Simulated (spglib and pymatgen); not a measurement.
**Sm(Sb₃Os)₄: a form to analyse**

```
Sm(Sb3Os)4
1.0
   -4.67898     4.67898     4.67898
    4.67898    -4.67898     4.67898
    4.67898     4.67898    -4.67898
Sm Sb Os
1 12 4
Direct
  0.00000   0.00000   0.00000
  0.33909   0.18275   0.84366
  0.66091   0.81725   0.15634
  0.33909   0.49543   0.15634
  0.66091   0.50457   0.84366
  0.84366   0.33909   0.18275
  0.15634   0.66091   0.81725
  0.15634   0.33909   0.49543
  0.84366   0.66091   0.50457
  0.18275   0.84366   0.33909
  0.81725   0.15634   0.66091
  0.49543   0.15634   0.33909
  0.50457   0.84366   0.66091
  0.00000   0.00000   0.50000
  0.50000   0.50000   0.50000
  0.00000   0.50000   0.00000
  0.50000   0.00000   0.00000
```

Problem. Give the reciprocal lattice vectors (with 2π) and the volume of the Brillouin zone.

Solution. rows in 1/Å:
```
0.0000  0.6714  0.6714
0.6714  0.0000  0.6714
0.6714  0.6714  0.0000
```

Zone volume 0.6054 Å⁻³.

Problem. How many irreducible k-points remain of a Γ-centred 8×8×8 mesh, with time reversal?

Solution. 35 of 512.

Problem. Which high-symmetry points and path would a band plot use?

Solution. One answer among several that fit: the path of Hinuma et al. (seekpath, lattice type cI1): Γ–H, H–N, N–Γ, Γ–P, P–H, P–N.

| point | k1 | k2 | k3 |
|---|---|---|---|
| Γ | 0.0000 | 0.0000 | 0.0000 |
| H | 0.5000 | -0.5000 | 0.5000 |
| N | 0.0000 | 0.0000 | 0.5000 |
| P | 0.2500 | 0.2500 | 0.2500 |

Coordinates from mp-569082 of the Materials Project (computed, not measured). (spglib and pymatgen; tolerance 0.01 Å.)
